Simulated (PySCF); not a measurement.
Gas-phase reaction: 2 BH + N₂ + 4 HCl → 2 BCl₂NH₂ + H₂

Computed with PySCF and rigid-rotor harmonic-oscillator thermochemistry at 1 bar. † marks an energy on the PBE0/def2-TZVP geometry and frequencies; other levels use their own. MP2 and CCSD(T) freeze the core. 6-31G* has spherical d functions here. All species are closed-shell singlets. B3LYP is the form with VWN-RPA correlation. BCl₂NH₂: computed as isolated molecules; such fragments, hydroxides, amides, oligomers or adducts are transient or little studied in the gas. MP2 isn't extrapolated to the basis-set limit; its ΔH°(298 K) is -1417.6 kJ in def2-SVP and -1393.3 kJ in def2-TZVPP. CCSD(T) isn't extrapolated to the basis-set limit; its ΔH°(298 K) is -1317.2 kJ in def2-SVP and -1292.4 kJ in def2-TZVPP. The harmonic model lacks anharmonicity and excited electronic states, which grow with temperature; levels with a mode under 35 cm⁻¹ are left out. Internal rotation in BCl₂NH₂ is treated as a harmonic vibration of one conformer, which makes the entropy rough.

```csv
level,"ΔE electronic, kJ","ΔH°(298 K), kJ","ΔS°(298 K), J/K","ΔG°(2000 K), kJ"
B3LYP/def2-TZVP†,-1418,-1350,-564,-237
CCSD(T)/def2-SVP†,-1385,-1317,-564,-205
CCSD(T)/def2-TZVPP†,-1361,-1292,-564,-180
HF/6-31G*,-1330,-1258,-568,-131
HF/def2-TZVP†,-1265,-1196,-564,-84
MP2/def2-SVP†,-1486,-1418,-564,-305
MP2/def2-TZVPP†,-1461,-1393,-564,-281
PBE/def2-TZVP†,-1500,-1431,-564,-319
LDA/def2-TZVP†,-1716,-1648,-564,-536
ωB97M-V/def2-TZVP†,-1449,-1381,-564,-268
ωB97X-V/def2-TZVP†,-1455,-1387,-564,-274
```
ΔH° is lowest at LDA/def2-TZVP† and highest at HF/def2-TZVP†. No reference value is set beside these.
